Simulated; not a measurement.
# P on Cu(111): change of the work function, part 3 of 4

How does P on the fcc site change the work function of Cu(111) as the layer fills?

Plane-wave DFT, PBE, built-in PAW.

So far, work function, upper face (eV): step 2 (the clean slab) 4.79; step 3 (37 atoms, coverage 0.111 ML, cell 3x3) 5.10.

## 4. Adsorbate added, k-mesh 6×6×1, coverage 0.25 ML

System of this step: Cu16P (P/Cu(111)). The cell holds 17 atoms: 16 Cu and 1 P. Cell: a = 5.105 Å, b = 5.105 Å, c = 26.224 Å, α = 90.0°, β = 90.0°, γ = 60.0°. Vacuum lies along c.

Another coverage, to see how the dipoles act on each other as their distance changes.

The input, input.yaml:

```yaml
crystal:
  lattice:
    - [5.1053109602, 1.0e-10, 0.0]
    - [2.5526554801, 4.4213289858, 0.0]
    - [0.0, 0.0, 26.2244920012]
  atoms:
    - { symbol: Cu, position: [0.0, 0.0, 0.3431906326] }
    - { symbol: Cu, position: [0.1666666667, 0.1666666667, 0.4226672712] }
    - { symbol: Cu, position: [0.3333333333, 0.3333333333, 0.5021439097] }
    - { symbol: Cu, position: [0.0, 0.0, 0.5816205483] }
    - { symbol: Cu, position: [0.0, 0.5, 0.3431906326] }
    - { symbol: Cu, position: [0.1666666667, 0.6666666667, 0.4226672712] }
    - { symbol: Cu, position: [0.3333333333, 0.8333333333, 0.5021439097] }
    - { symbol: Cu, position: [0.0, 0.5, 0.5816205483] }
    - { symbol: Cu, position: [0.5, 0.0, 0.3431906326] }
    - { symbol: Cu, position: [0.6666666667, 0.1666666667, 0.4226672712] }
    - { symbol: Cu, position: [0.8333333333, 0.3333333333, 0.5021439097] }
    - { symbol: Cu, position: [0.5, 0.0, 0.5816205483] }
    - { symbol: Cu, position: [0.5, 0.5, 0.3431906326] }
    - { symbol: Cu, position: [0.6666666667, 0.6666666667, 0.4226672712] }
    - { symbol: Cu, position: [0.8333333333, 0.8333333333, 0.5021439097] }
    - { symbol: Cu, position: [0.5, 0.5, 0.5816205483] }
    - { symbol: P, position: [0.1666666667, 0.1666666667, 0.6568093674] }
kpoints:
  mp_grid: { grid: [6, 6, 1] }
hamiltonian:
  xc: pbe
scf:
  occupations: { method: fermi_dirac, width: 0.1 }
  convergence: { dr2_threshold: 1.0e-08 }
efield:
  axis: 3
  dipole_correction: true
  ramp_position: 0.97
  ramp_width: 0.06
relax:
  f_tol: 0.02
  max_steps: 60
  constraints: [{ sites: [0, 1, 4, 5, 8, 9, 12, 13] }]
output:
  dos: { projected: true, e_range: [-8, 4] }
  write_potential: true
  write_density: true
  volumetric_format: npy
  elf: true
```

Launch:

```console
$ dft run input.yaml --threads 4 --pin off --max-ram 16384MiB --backend cpu --events-out ev --progress --plain --runs-dir out
```

Numbers of over 12 decimals in the logs are rounded to 6 here.

What it wrote:

```text
[...]
Crystal: 17 atoms, lattice volume = 591.946 Å³
Basis set: ecut = 420 eV, 11661 PW (Γ), exchange–correlation on 72×72×360 points (8 copies of the dense FFT grid, shifted against one another)
Bands: 186, of which v1, the nominal top of the filled ones, is band 155 counted from 1 (154 counted from 0)
Symmetry: 6 space group operations
[...]
k-points: 7 of 36 (time reversal used)
[...]
SCF iter   1: F=—  HF=-106754.496191 eV  |F-HF|=—  |Δ(HF+E_count)|=         —  Δρ=1.82e-3  dr2=1.35e-1  ethr=1.77e-3  p=-0.075 e·Å  D=-2.29e-2 V/Å  ΔV_dip=0.60 eV  dr2_dipole=4.80e-2  V_vac-E_F(+/−)=5.32/4.72 eV  ⟨swp⟩=7.3  Hψ=5369  notcnv=0  defer=107
[...]
SCF iter  13: F=-106754.522501 eV  HF=-106754.522501 eV  |F-HF|=3.26e-8  |Δ(HF+E_count)|=   6.74e-8  Δρ=3.28e-7  dr2=8.31e-10  ethr=3.24e-12  p=-0.077 e·Å  D=-2.36e-2 V/Å  ΔV_dip=0.62 eV  dr2_dipole=8.16e-12  V_vac-E_F(+/−)=5.46/4.84 eV  ⟨swp⟩=18.0  Hψ=10550  notcnv=0
SCF 1 converged in 13 iterations: F = -106754.522501 eV  dr2 = 8.31e-10
[...]
relax step   1: F+E_penalty+E_count = -106754.52250137 eV  Δ(F+E_penalty+E_count) = +0.000e0 eV  max|allowed force component| = 2.737e0 eV/Å  Δτ_max = 0.0000 Å  (13 SCF iters, accepted)
[...]
SCF iter  12: F=-106754.955758 eV  HF=-106754.955758 eV  |F-HF|=9.75e-8  |Δ(HF+E_count)|=   4.33e-8  Δρ=1.27e-6  dr2=8.05e-9  ethr=3.24e-12  p=-0.075 e·Å  D=-2.29e-2 V/Å  ΔV_dip=0.60 eV  dr2_dipole=1.25e-9  V_vac-E_F(+/−)=5.44/4.84 eV  ⟨swp⟩=15.0  Hψ=10068  notcnv=0
SCF 2 converged in 12 iterations: F = -106754.955758 eV  dr2 = 8.05e-9
relax step   2: F+E_penalty+E_count = -106754.95575800 eV  Δ(F+E_penalty+E_count) = -4.333e-1 eV  max|allowed force component| = 1.420e0 eV/Å  Δτ_max = 0.1991 Å  (12 SCF iters, accepted)
SCF iter   1: F=—  HF=-106755.080278 eV  |F-HF|=—  |Δ(HF+E_count)|=         —  Δρ=3.71e-3  dr2=7.20e-2  ethr=1.84e-4  p=-0.075 e·Å  D=-2.29e-2 V/Å  ΔV_dip=0.60 eV  dr2_dipole=3.32e-3  V_vac-E_F(+/−)=5.43/4.83 eV  ⟨swp⟩=5.9  Hψ=3719  notcnv=0  defer=130
[...]
SCF iter  12: F=-106755.064500 eV  HF=-106755.064500 eV  |F-HF|=1.04e-7  |Δ(HF+E_count)|=   1.69e-8  Δρ=8.78e-7  dr2=4.32e-9  ethr=3.24e-12  p=-0.068 e·Å  D=-2.08e-2 V/Å  ΔV_dip=0.54 eV  dr2_dipole=9.41e-10  V_vac-E_F(+/−)=5.40/4.85 eV  ⟨swp⟩=14.7  Hψ=9897  notcnv=0
SCF 3 converged in 12 iterations: F = -106755.064500 eV  dr2 = 4.32e-9
relax step   3: F+E_penalty+E_count = -106755.06450033 eV  Δ(F+E_penalty+E_count) = -1.087e-1 eV  max|allowed force component| = 4.475e-1 eV/Å  Δτ_max = 0.1659 Å  (12 SCF iters, accepted)
[...]
relax step   4: F+E_penalty+E_count = -106755.07463894 eV  Δ(F+E_penalty+E_count) = -1.014e-2 eV  max|allowed force component| = 5.521e-2 eV/Å  Δτ_max = 0.0312 Å  (10 SCF iters, accepted)
[...]
relax step   5: F+E_penalty+E_count = -106755.07531560 eV  Δ(F+E_penalty+E_count) = -6.767e-4 eV  max|allowed force component| = 3.129e-2 eV/Å  Δτ_max = 0.0121 Å  (9 SCF iters, accepted)
SCF iter   1: F=—  HF=-106755.076362 eV  |F-HF|=—  |Δ(HF+E_count)|=         —  Δρ=5.74e-4  dr2=1.14e-3  ethr=3.46e-6  p=-0.069 e·Å  D=-2.11e-2 V/Å  ΔV_dip=0.55 eV  dr2_dipole=7.28e-5  V_vac-E_F(+/−)=5.40/4.85 eV  ⟨swp⟩=3.0  Hψ=2973  notcnv=0  defer=134
[...]
SCF iter   9: F=-106755.075662 eV  HF=-106755.075662 eV  |F-HF|=5.73e-8  |Δ(HF+E_count)|=   2.72e-9  Δρ=7.19e-7  dr2=3.67e-9  ethr=3.24e-12  p=-0.068 e·Å  D=-2.08e-2 V/Å  ΔV_dip=0.55 eV  dr2_dipole=4.79e-10  V_vac-E_F(+/−)=5.40/4.85 eV  ⟨swp⟩=11.3  Hψ=10445  notcnv=0
SCF 6 converged in 9 iterations: F = -106755.075662 eV  dr2 = 3.67e-9
relax step   6: F+E_penalty+E_count = -106755.07566225 eV  Δ(F+E_penalty+E_count) = -3.466e-4 eV  max|allowed force component| = 1.453e-3 eV/Å  Δτ_max = 0.0164 Å  (9 SCF iters, accepted)
[...]
WARN: The output density's exchange-correlation potential varies sharply where the density is thin. Do not read a vacuum level from v_tot or v_xc, or from such a field of the output density. On a cell that repeats whose density bears no net charge and no dipole along the vacuum's axis use v_es (v_loc + v_h of the components); under efield.dipole_correction with no amplitude use v_es + v_field, which holds any externa [...]
SCF converged after 9 iterations
Free energy (F): -106755.075662 eV
[...]
Internal energy: -106754.836567 eV  (E = F + TS)
E sigma→0 (E₀):  -106754.956115 eV
Entropy (-TS):   -0.239095 eV (-14.064 meV/atom)
Fermi energy:    2.254629 eV
Dipole field:    D = -0.020815 V/Å  (p = -0.068091 e·Å, saw-weighted, corrected)
Work function:   Φ+ = 5.3958 eV   Φ− = 4.8499 eV
[...]
--- Forces (eV/Å), atoms counted from 1 ---
  atom   1  Cu    -0.03336677    -0.01926432    -0.01196547
  atom   2  Cu     0.00000000    -0.00000000     0.07554401
  atom   3  Cu    -0.00047413    -0.00027374    -0.00069123
  atom   4  Cu    -0.00094430    -0.00054519     0.00054366
  atom   5  Cu    -0.00000000     0.03852863    -0.01196547
  atom   6  Cu     0.01203877    -0.00695059    -0.00200863
  atom   7  Cu    -0.00000000     0.00054748    -0.00069123
  atom   8  Cu    -0.00000000     0.00109038     0.00054366
  atom   9  Cu     0.03336677    -0.01926432    -0.01196547
  atom  10  Cu    -0.00000000     0.01390117    -0.00200863
  atom  11  Cu     0.00047413    -0.00027374    -0.00069123
  atom  12  Cu     0.00094430    -0.00054519     0.00054366
  atom  13  Cu     0.00000000    -0.00000000    -0.03295286
  atom  14  Cu    -0.01203877    -0.00695059    -0.00200863
  atom  15  Cu    -0.00000000     0.00000000    -0.00138757
  atom  16  Cu     0.00000000     0.00000000     0.00145273
  atom  17  P     -0.00000000     0.00000000    -0.00032865
  max |Σ_I F_I| component: 3.73e-5 eV/Å
--- Band table (eV; the first three rows and the last of 7) ---
  k-point 0: bands = [... 151 lower, 1.5114, 2.1971, 2.4291, 2.4291, 2.6666, 3.1688, 3.1688, 3.3431, ... 27 higher]
  k-point 1: bands = [... 151 lower, 1.6326, 1.8227, 2.2110, 2.2871, 2.3538, 2.7829, 2.9856, 3.4388, ... 27 higher]
  k-point 2: bands = [... 151 lower, 1.6666, 1.8448, 2.1247, 2.2130, 2.4928, 2.9834, 3.0556, 3.4609, ... 27 higher]
  k-point 6: bands = [... 151 lower, 1.0751, 1.2272, 1.4992, 2.3713, 2.6268, 3.1769, 4.4702, 4.4732, ... 27 higher]
--- Relaxed structure (6 steps of the walk, 6 accepted, 0 SCFs on fresh bases) ---
  F+E_penalty+E_count = -106755.07566225 eV   max|allowed force component| = 1.453e-3 eV/Å
  atoms:
    - { symbol: Cu, position: [-1.7959490104491818e-17, -1.7959490104491812e-17, 0.343191] }
    - { symbol: Cu, position: [0.166667, 0.166667, 0.4226672712] }
    - { symbol: Cu, position: [0.334351, 0.334351, 0.502532] }
    - { symbol: Cu, position: [-0.00456942, -0.00456942, 0.582027] }
    - { symbol: Cu, position: [-2.7755575615628914e-17, 0.500000, 0.343191] }
    - { symbol: Cu, position: [0.166667, 0.666667, 0.4226672712] }
    - { symbol: Cu, position: [0.334351, 0.831298, 0.502532] }
    - { symbol: Cu, position: [-0.00456942, 0.509139, 0.582027] }
    - { symbol: Cu, position: [0.500000, -1.7959490104087922e-17, 0.343191] }
    - { symbol: Cu, position: [0.666667, 0.166667, 0.4226672712] }
    - { symbol: Cu, position: [0.831298, 0.334351, 0.502532] }
    - { symbol: Cu, position: [0.509139, -0.00456942, 0.582027] }
    - { symbol: Cu, position: [0.500000, 0.500000, 0.343191] }
    - { symbol: Cu, position: [0.666667, 0.666667, 0.4226672712] }
    - { symbol: Cu, position: [0.833333, 0.833333, 0.501996] }
    - { symbol: Cu, position: [0.500000, 0.500000, 0.586411] }
    - { symbol: P, position: [0.166667, 0.166667, 0.643895] }
```

Elapsed: 2.8 min, on 4 threads of Arm Neoverse V1, shared host; peak memory 2.7 GiB; 11 min of CPU time.

The steps of the relaxation:

```tsv
step	energy less that of the first step (eV)	largest force component (eV/Å)
1	0.0000	2.7375
2	-0.4333	1.4199
3	-0.5420	0.4475
4	-0.5521	0.0552
5	-0.5528	0.0313
6	-0.5532	0.0015
```

Forces are held to the 6 operations that the run works with; a distortion that breaks them can't arise in this run.

The atoms that moved most (Å):

```tsv
atom	dx	dy	dz	length
P17	0.000	0.000	-0.339	0.339
Cu16	0.000	0.000	0.126	0.126
Cu4	-0.035	-0.020	0.011	0.042
Cu8	0.000	0.040	0.011	0.042
Cu12	0.035	-0.020	0.011	0.042
Cu11	-0.008	0.005	0.010	0.014
Cu7	0.000	-0.009	0.010	0.014
Cu3	0.008	0.005	0.010	0.014
```

Final coordinates:

```cif
data_structure
_symmetry_space_group_name_H-M 'P 1'
_symmetry_Int_Tables_number 1
_cell_length_a 5.1053
_cell_length_b 5.1053
_cell_length_c 26.2245
_cell_angle_alpha 90.000
_cell_angle_beta 90.000
_cell_angle_gamma 60.000
_cell_volume 591.95
loop_
_atom_site_label
_atom_site_type_symbol
_atom_site_fract_x
_atom_site_fract_y
_atom_site_fract_z
_atom_site_occupancy
Cu1 Cu 0.00000 0.00000 0.34319 1
Cu2 Cu 0.16667 0.16667 0.42267 1
Cu3 Cu 0.33435 0.33435 0.50253 1
Cu4 Cu 0.99543 0.99543 0.58203 1
Cu5 Cu 0.00000 0.50000 0.34319 1
Cu6 Cu 0.16667 0.66667 0.42267 1
Cu7 Cu 0.33435 0.83130 0.50253 1
Cu8 Cu 0.99543 0.50914 0.58203 1
Cu9 Cu 0.50000 0.00000 0.34319 1
Cu10 Cu 0.66667 0.16667 0.42267 1
Cu11 Cu 0.83130 0.33435 0.50253 1
Cu12 Cu 0.50914 0.99543 0.58203 1
Cu13 Cu 0.50000 0.50000 0.34319 1
Cu14 Cu 0.66667 0.66667 0.42267 1
Cu15 Cu 0.83333 0.83333 0.50200 1
Cu16 Cu 0.50000 0.50000 0.58641 1
P17 P 0.16667 0.16667 0.64390 1
```

This step gave:

- energy at zero smearing: -106754.9561 eV
- work function, upper face: 5.396 eV
- work function, lower face: 4.850 eV
- dipole along the normal: -0.06809 e·Å
- step between the vacuum levels: 0.5459 eV

The density of states has structure finer than the step of the table below, so its rows give means over 0.25 eV, whole bins alone (the curve runs from -8 to 1.98 eV). Peaks (eV: height): -2.860: 75.8, -2.710: 83.6, -2.650: 91.0, -1.980: 82.0, -1.890: 76.1, -1.770: 75.6, -1.620: 94.8.

The density of states by energy, zero at the Fermi level; means over each step:

```tsv
energy (eV)	density of states (states/eV a cell)
-7.75	1.04
-7.50	1.34
-7.25	2.55
-7.00	1.75
-6.75	2.65
-6.50	3.10
-6.25	2.49
-6.00	2.09
-5.75	2.74
-5.50	6.83
-5.25	6.83
-5.00	5.91
-4.75	17.5
-4.50	18.2
-4.25	26.7
-4.00	33.0
-3.75	34.9
-3.50	39.9
-3.25	45.0
-3.00	56.0
-2.75	58.4
-2.50	48.5
-2.25	51.2
-2.00	63.7
-1.75	66.8
-1.50	50.7
-1.25	8.57
-1.00	10.2
-0.75	7.74
-0.50	5.60
-0.25	5.75
0.00	8.46
0.25	3.67
0.50	5.00
0.75	4.97
1.00	6.39
1.25	4.21
1.50	5.46
1.75	6.11
```

Projected DOS per atom over height of the atomic layer and energy from the Fermi level. Layers: Cu4 Cu4 Cu4 Cu4 P from below.

Ten even steps from '_' (0.02 states/eV) to '@' (4.84 states/eV), each cell a mean:
```
________..
__________
________..
________..
________::
________::
..____..::
**==--::__
@@##%%##..
##++****..
@@##**##..
==++****..
--==--++..
::====--..
..::::::..
__....____
__________
__________
__________
__________
__________
__________
```
Columns: height of the atomic layer (Å) from 9 to 16.9 (not evenly spaced); rows upwards: energy from the Fermi level (eV) from -7.96 to 1.95.

Electrostatic potential energy in the ca plane at fractional y = 0.167, with atoms of Cu and P within 0.2 Å of it. With pseudopotentials it is smooth inside the atoms' cores, unlike the true potential.

Ten even steps from '0' (-47 eV) to '9' (8 eV), each cell a mean:
```
97557898889986468885578888999999999999999999
98557898888986568886578999999999999999999999
98778986347888778987789999999999999999999999
99989972003899899999899999999999999999999999
99999960002799999999999999999999999999999999
99889972004898889998889999999999999999999999
98778887557888778987789999999999999999999999
97557898889986468885568999999999999999999999
98557898888986568886578888999999999999999999
98778986347888788988787534799999999999999999
99989972003899899999886100489999999999999999
99999960002799999999985000389999999999999999
99889972004899889998886100489999999999999999
98778987557888778987788645799999999999999999
```
Columns run along c (16.0 Å, from fractional 0.31 to 0.92 of the cell; values clipped at the 3rd and 97th percentile), rows up along a (5.1 Å). Atoms in or near the plane, at fractional coordinates: Cu at (0.42, 0.17), Cu at (0.42, 0.67), P at (0.64, 0.17).

Valence density in the ca plane at fractional y = 0.167, with atoms of Cu and P within 0.2 Å of it. It is the smooth field of the valence electrons, not physical close to the nuclei.

Ten steps, logarithmic in the rise over the least value, from '0' (0 e/Å³) to '9' (43 e/Å³), each cell a mean:
```
01232100110012321112221110000000000000000000
01221101111012321112211000000000000000000000
00111012432111111011110000000000000000000000
00010015874101100000100000000000000000000000
00000026995100000000000000000000000000000000
00111015773101100001100000000000000000000000
01111012321111111011110000000000000000000000
01232100110012321112321000000000000000000000
01221101111012321012211111000000000000000000
00111012432111110001111111100000000000000000
00010015874100100000111111110000000000000000
00000026995100000000111101210000000000000000
00111015773101100000111111110000000000000000
01111012321111111011111111100000000000000000
```
Columns run along c (16.0 Å, from fractional 0.31 to 0.92 of the cell), rows up along a (5.1 Å). Atoms in or near the plane, at fractional coordinates: Cu at (0.42, 0.17), Cu at (0.42, 0.67), P at (0.64, 0.17).

ELF in the ca plane at fractional y = 0.167, with atoms of Cu and P within 0.2 Å of it. It is the smooth field of the valence electrons, not physical close to the nuclei.

Ten even steps from '0' (0.00) to '9' (0.95), each cell a mean:
```
11121122222211211211113678876420000000000000
11111222112211211211112345442100000000000000
22111211221221112211112221110000000000000000
22222213552122222222222110000000000000000000
23333213872123222222222110000000000000000000
22222212442122222222222110000000000000000000
21111211211221111211112222210000000000000000
11121122222211211211212455543210000000000000
11111222112211211211123678876421000000000000
21111211221221111211136778998641000000000000
22222213552122222222246414999752000000000000
23333213872123222222356201999852000000000000
22222212442122222222246525999742000000000000
21111211211221111211125778998631000000000000
```
Columns run along c (16.0 Å, from fractional 0.31 to 0.92 of the cell), rows up along a (5.1 Å). Atoms in or near the plane, at fractional coordinates: Cu at (0.42, 0.17), Cu at (0.42, 0.67), P at (0.64, 0.17).

The relaxation took 6 steps and lowered the energy by 0.55 eV; the largest force on the free atoms ends at 0.0015 eV/Å.

By hand: a sheet of dipoles makes a step −p/(ε₀A) in the electron's potential. With e/ε₀ = 180.95 V·Å, p = -0.06809 e·Å and A = 22.57 Å², that is −180.95 × (-0.06809) / 22.57 = +0.546 eV, and the two vacuum levels of the run differ by +0.546 eV.

The covered face has 5.40 eV, +0.61 eV against the clean one; the bare back face has moved by +0.06 eV, a measure of how thin the slab is.

## 5. Adsorbate added, k-mesh 6×6×1, coverage 0.5 ML

System of this step: Cu8P (P/Cu(111)). The cell holds 18 atoms: 16 Cu and 2 P. Its edges and angles: a = 5.105 Å, b = 5.105 Å, c = 26.224 Å, α = 90.0°, β = 90.0°, γ = 60.0°. Vacuum lies along c.

Another coverage, to see how the dipoles act on each other as their distance changes.

input.yaml: that of step 4 with these lines changed.

```diff
@@ -23,2 +23,3 @@
     - { symbol: P, position: [0.1666666667, 0.1666666667, 0.6568093674] }
+    - { symbol: P, position: [0.6666666667, 0.1666666667, 0.6568093674] }
 kpoints:
```

What it wrote:

```text
[...]
Crystal: 18 atoms, lattice volume = 591.946 Å³
Basis set: ecut = 420 eV, 11661 PW (Γ), exchange–correlation on 72×72×360 points (8 copies of the dense FFT grid, shifted against one another)
Bands: 189, of which v1, the nominal top of the filled ones, is band 157 counted from 1 (156 counted from 0)
Symmetry: 4 space group operations
[...]
- { symbol: Cu, position: [0.5, 0.500000, 0.343191] }
    - { symbol: Cu, position: [0.666667, 0.666667, 0.4226672712] }
    - { symbol: Cu, position: [0.833397, 0.833206, 0.502866] }
    - { symbol: Cu, position: [0.495727, 0.508546, 0.583372] }
    - { symbol: P, position: [0.156477, 0.187045, 0.651528] }
    - { symbol: P, position: [0.656477, 0.187045, 0.651528] }
[key lines of the parts left out:]
SCF converged after 9 iterations
Free energy (F): -107510.839970 eV
Fermi energy:    2.736854 eV
Dipole field:    D = -0.011914 V/Å  (p = -0.038974 e·Å, saw-weighted, corrected)
Work function:   Φ+ = 5.1618 eV   Φ− = 4.8494 eV
```

Elapsed: 4.9 min, on 4 threads; peak memory 3.2 GiB.

[end of part 3 of 4]

[Logs are printed without paths, hosts, clocks, repeated set-up lines and the standing remarks that a program may print on its own settings, such as how far it seeks lower states.]

[Hosts, paths, dates, database ids (printed as entryN), source tags and the programs' standing remarks are cut or masked in the printed files.]

[Maps of the electrostatic potential energy from the program leave out the sawtooth potential of an applied field or a dipole correction, so their vacuum need not be flat; planar profiles and work functions include it.]

[The density of states shown here was stored with 400 of the rows of the run's finer table, so its peaks can read low, often by over a quarter, or be missed, and its means over a window can be off by a tenth or more.]
